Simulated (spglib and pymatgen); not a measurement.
```cif
data_Si12Ti4V16
_chemical_formula_sum 'Ti4 V16 Si12'
_space_group_name_H-M_alt 'I4/mcm'
_space_group_IT_number 140
_space_group_name_Hall '-I 4 2c'
_cell_length_a 9.54001
_cell_length_b 9.54001
_cell_length_c 4.71619
_cell_angle_alpha 90.000
_cell_angle_beta 90.000
_cell_angle_gamma 90.000
loop_
_atom_site_label
_atom_site_type_symbol
_atom_site_symmetry_multiplicity
_atom_site_Wyckoff_symbol
_atom_site_fract_x
_atom_site_fract_y
_atom_site_fract_z
_atom_site_occupancy
Ti1 Ti 4 b 0.00000 0.50000 0.25000 1
V1 V 16 k 0.22011 0.07199 0.00000 1
Si1 Si 8 h 0.17028 0.32972 0.00000 1
Si2 Si 4 a 0.00000 0.00000 0.25000 1
```

Problem. List the strongest reflections for Cu Kα radiation (λ = 1.54184 Å).

Solution. Simulated powder pattern, Cu Kα, λ = 1.54184 Å (kinematic, ideal powder, no thermal factors, no anomalous dispersion; the 30 strongest lines at most, above 1 %, up to 2θ = 90°):

```csv
2θ (°),I/Imax (%),hkl
28.21,4.2,(211)
29.61,6.6,(310)
37.72,14,(400)
38.16,21,(002)
39.03,47,(321)
40.10,11,(330)
40.53,3.3,(112)
42.37,45,(420)
42.78,34,(202)
43.57,100,(411)
47.02,41,(222)
55.40,5.3,(521)
56.22,3.5,(530)
56.55,3.0,(332)
61.47,5.9,(620)
63.47,3.6,(512)
65.73,3.8,(541)
68.39,4.0,(442)
68.97,11,(631)
69.56,7.1,(323)
69.70,9.9,(710)+(550)
69.99,7.7,(532)
71.57,7.5,(602)
72.72,19,(413)
75.26,2.6,(721)
81.66,6.5,(004)
82.34,7.1,(712)+(552)
83.57,7.4,(820)
83.85,11,(642)
86.58,4.6,(660)
```

Structure: Materials Project mp-1189475, relaxed with DFT. (spglib and pymatgen; tolerance 0.01 Å.)
